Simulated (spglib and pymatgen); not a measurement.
**TbFe₂SiC: a form to analyse**

```yaml
crystal:
  lattice:
    - [1.88962, -5.22404, 0.00000]
    - [1.88962, 5.22404, 0.00000]
    - [0.00000, 0.00000, 6.73679]
  atoms:
    - { symbol: Tb, position: [0.55156, 0.44844, 0.25000] }
    - { symbol: Tb, position: [0.44844, 0.55156, 0.75000] }
    - { symbol: Fe, position: [0.83459, 0.16541, 0.06330] }
    - { symbol: Fe, position: [0.16541, 0.83459, 0.93670] }
    - { symbol: Fe, position: [0.16541, 0.83459, 0.56330] }
    - { symbol: Fe, position: [0.83459, 0.16541, 0.43670] }
    - { symbol: Si, position: [0.27077, 0.72923, 0.25000] }
    - { symbol: Si, position: [0.72923, 0.27077, 0.75000] }
    - { symbol: C, position: [0.00000, 0.00000, 0.00000] }
    - { symbol: C, position: [0.00000, 0.00000, 0.50000] }
```

Question: Compute the reciprocal basis b1, b2, b3 (a_i·b_j = 2π δ_ij).

Answer: rows in 1/Å:
```
 1.6626  -0.6014   0.0000
 1.6626   0.6014   0.0000
 0.0000   0.0000   0.9327
```

Zone volume 1.865 Å⁻³.

Question: Reduce the Γ-centred 10×10×6 Monkhorst–Pack mesh by symmetry and time reversal: how many points are left?

Answer: 124 of 600.

Structure: Materials Project mp-1205543, relaxed with DFT. By spglib and pymatgen, symprec 0.01 Å.
